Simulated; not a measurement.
**Input and output of a self-consistent single point for K₂NaGaI₆ (Fm-3m, 10 atoms in the cell) (unnamed code)**

Method: PBE (plane waves, PAW; the unnamed code).

Input as run:

Input for a build of the unnamed code from before 0.2:
```yaml
crystal:
  lattice:
    - [0.000000, 5.670779, 5.670779]
    - [5.670779, 0.000000, 5.670779]
    - [5.670779, 5.670779, 0.000000]
  atoms:
    - { symbol: K, position: [0.250000, 0.250000, 0.250000] }
    - { symbol: K, position: [0.750000, 0.750000, 0.750000] }
    - { symbol: Na, position: [0.500000, 0.500000, 0.500000] }
    - { symbol: Ga, position: [0.000000, 0.000000, 0.000000] }
    - { symbol: I, position: [0.749100, 0.250900, 0.250900] }
    - { symbol: I, position: [0.250900, 0.749100, 0.749100] }
    - { symbol: I, position: [0.250900, 0.749100, 0.250900] }
    - { symbol: I, position: [0.749100, 0.250900, 0.749100] }
    - { symbol: I, position: [0.250900, 0.250900, 0.749100] }
    - { symbol: I, position: [0.749100, 0.749100, 0.250900] }
basis:
  ecutwfc: 30.9 Ry
kpoints:
  mp_grid: { grid: [5, 5, 5] }
hamiltonian:
  xc: pbe
  pseudopotentials: { kind: paw }
scf:
  occupations: { method: fermi_dirac, width: 0.01 Ry }
output:
  forces: true
  eigenvalues: true
  stress: true
```

The program printed (abridged):

```
WARN dft: RAYON_NUM_THREADS=1 ignored (pool sized by the plan → 1); use --threads N
scf.n_bands auto-derived: 88 (N_el = 142.0; filled up to band 71; 86 by the electrons, moments and atoms)
Pseudopotentials: kind: paw
Pseudopotential: K, paw, valence charge 9
Pseudopotential: Na, paw, valence charge 9
Pseudopotential: Ga, paw, valence charge 13
Pseudopotential: I, paw, valence charge 17
Crystal: 10 atoms, lattice volume = 364.719 Å³
Basis set: ecut = 420.4159175005146 eV, 7119 PW (Γ), exchange–correlation on 108×108×108 points (8 copies of the dense FFT grid, shifted against one another)
Bands: 88, of which v1, the nominal top of the filled ones, is band 71 counted from 1 (70 counted from 0)
Symmetry: 48 space group operations
Space group: Fm-3m (ITA 225), of the structure as read, at distance tolerance 7.1e-5 Å
k-points: 10 of 125
Initial density: superposition of atomic densities (neutral atoms: chi_scale 0, normalization atom), corrected by the library's trained network
Initial wavefunctions: pseudopotential atomic-orbital guess
Eigensolver: davidson
Functional: x = pbe(κ = 0.804, μ = 0.2195149727645171), c = pbe(β = 0.06672455060314922)
SCF iter   1: F=—  HF=-53430.973489 eV  |F-HF|=—  |Δ(HF+E_count)|=         —  Δρ=8.55e-4  dr2=1.82e-3  ethr=1.77e-3  ⟨swp⟩=7.9  Hψ=3796  notcnv=0  defer=32
all-band conjugate gradients solve this SCF's bands
preconditioner: auto → Kerker (q_TF=auto, 2.331 Å⁻¹)
SCF iter   2: F=—  HF=-53430.970357 eV  |F-HF|=—  |Δ(HF+E_count)|=   3.13e-3  Δρ=5.03e-4  dr2=7.54e-4  ethr=1.28e-6  ⟨swp⟩=3.0  Hψ=1883  notcnv=0  defer=32
SCF iter   3: F=—  HF=-53430.970520 eV  |F-HF|=—  |Δ(HF+E_count)|=   1.63e-4  Δρ=2.77e-4  dr2=2.73e-4  ethr=5.31e-7  ⟨swp⟩=2.9  Hψ=1586  notcnv=0  defer=32
SCF iter   4: F=—  HF=-53430.970705 eV  |F-HF|=—  |Δ(HF+E_count)|=   1.85e-4  Δρ=7.68e-5  dr2=5.11e-5  ethr=1.92e-7  ⟨swp⟩=2.0  Hψ=1502  notcnv=0  defer=32
SCF iter   5: F=—  HF=-53430.970645 eV  |F-HF|=—  |Δ(HF+E_count)|=   6.05e-5  Δρ=5.47e-5  dr2=1.85e-5  ethr=3.60e-8  ⟨swp⟩=2.0  Hψ=1115  notcnv=0  defer=32
SCF iter   6: F=—  HF=-53430.970638 eV  |F-HF|=—  |Δ(HF+E_count)|=   6.47e-6  Δρ=2.18e-5  dr2=4.48e-6  ethr=1.30e-8  ⟨swp⟩=2.0  Hψ=1143  notcnv=0  defer=32
SCF iter   7: F=—  HF=-53430.970638 eV  |F-HF|=—  |Δ(HF+E_count)|=   2.38e-8  Δρ=1.04e-5  dr2=5.04e-7  ethr=3.15e-9  ⟨swp⟩=2.0  Hψ=1152  notcnv=0  defer=32
SCF iter   8: F=—  HF=-53430.970638 eV  |F-HF|=—  |Δ(HF+E_count)|=   1.02e-8  Δρ=3.25e-6  dr2=1.10e-7  ethr=3.55e-10  ⟨swp⟩=2.0  Hψ=1469  notcnv=0  defer=32
SCF iter   9: F=-53430.970638 eV  HF=-53430.970638 eV  |F-HF|=1.11e-8  |Δ(HF+E_count)|=   8.22e-9  Δρ=1.60e-6  dr2=3.07e-8  ethr=7.04e-11  ⟨swp⟩=17.1  Hψ=5322  notcnv=0
SCF 1 converged in 9 iterations: F = -53430.970638 eV  dr2 = 3.07e-8
SCF converged after 9 iterations
Free energy (F): -53430.970638 eV
Harris-Foulkes:  -53430.970638 eV  (|F-HF|=1.11e-8)
Internal energy: -53430.880655 eV  (E = F + TS)
E sigma→0 (E₀):  -53430.925647 eV
Entropy (-TS):   -0.089983 eV (-8.998 meV/atom)
Fermi energy:    5.052694 eV
--- Per-component energies (eV) ---
  E_band       = -2826.634129
  E_kinetic    = 1879.905293
  E_local      = -17787.537519  (includes V_loc(G=0)·N_el)
  E_nonlocal   = 24.460035
  E_hartree    = 8641.030792
  E_xc         = -1147.115655
  E_vxc        = -1209.968068  (∫ρ·V_xc dr)
  E_paw        = -32717.505569  (= ΣΔE_a)
  E_vpaw       = -3015.560979  (= ΣTr[D̂ρ^β])
  E_aug_tail   = -0.000193  (compensation charges beyond the density's cutoff)
  E_ewald      = -12324.117839
  E_smearing   = -0.089983  (= −TS)
  E_closure    = 0.000000  (closes the sum)
  Σ components = -53430.970638   (vs F -53430.970638, Δ=0.00e0)
--- Forces (eV/Å), atoms counted from 1 ---
  atom   1  K     -0.00000000     0.00000000     0.00000000
  atom   2  K     -0.00000000    -0.00000000    -0.00000000
  atom   3  Na     0.00000000    -0.00000000    -0.00000000
  atom   4  Ga    -0.00000000     0.00000000    -0.00000000
  atom   5  I     -0.99633821     0.00000000     0.00000000
  atom   6  I      0.99633821    -0.00000000    -0.00000000
  atom   7  I      0.00000000    -0.99633821    -0.00000000
  atom   8  I      0.00000000     0.99633821    -0.00000000
  atom   9  I     -0.00000000     0.00000000    -0.99633821
  atom  10  I     -0.00000000     0.00000000     0.99633821
  max |Σ_I F_I| component: 6.67e-16 eV/Å
--- Stress (GPa, compression-positive) ---
        2.327586       0.000000       0.000000
       -0.000000       2.327586       0.000000
        0.000000      -0.000000       2.327586
  P = ⅓ Tr σ = 2.3276 GPa (23.276 kbar)
  The stress holds the Pulay correction. Without it, at fixed plane waves, as pw.x and ABINIT print it: P = 2.3130 GPa
--- Band table (eV; the first three rows and the last of 10) ---
  k-point 0: bands = ["-46.3347", "-39.1865", "-39.1860", "-39.1860", "-39.1860", "-39.1856", "-39.1856", "-39.1426", "-39.1426", "-39.1426", "-39.1417", "-39.1417", "-39.1417", "-39.1414", "-39.1414", "-39.1414", "-39.1405", "-39.1405", "-39.1405", [...]
  k-point 1: bands = ["-46.3347", "-39.1865", "-39.1860", "-39.1860", "-39.1860", "-39.1857", "-39.1857", "-39.1426", "-39.1425", "-39.1425", "-39.1418", "-39.1417", "-39.1417", "-39.1414", "-39.1414", "-39.1413", "-39.1406", "-39.1406", "-39.1406", [...]
  k-point 2: bands = ["-46.3347", "-39.1864", "-39.1861", "-39.1859", "-39.1859", "-39.1858", "-39.1858", "-39.1423", "-39.1422", "-39.1422", "-39.1420", "-39.1419", "-39.1419", "-39.1412", "-39.1412", "-39.1411", "-39.1409", "-39.1409", "-39.1408", [...]
  k-point 9: bands = ["-46.3347", "-39.1863", "-39.1860", "-39.1860", "-39.1859", "-39.1858", "-39.1857", "-39.1424", "-39.1422", "-39.1419", "-39.1418", "-39.1416", "-39.1416", "-39.1415", "-39.1415", "-39.1413", "-39.1412", "-39.1409", "-39.1407", [...]
```

The run converged in 9 iterations.

The starting cell was generated: these elements placed on a structure prototype, without a prior relaxation; it need not be a known phase or ordering of this composition. Spin-orbit coupling is off. The unnamed code's pressure includes its estimate of the finite-basis (Pulay) stress. The run gives no clean gap (levels at the Fermi energy touch, overlap or are partly filled at this smearing), which alone does not show that the compound is a metal.
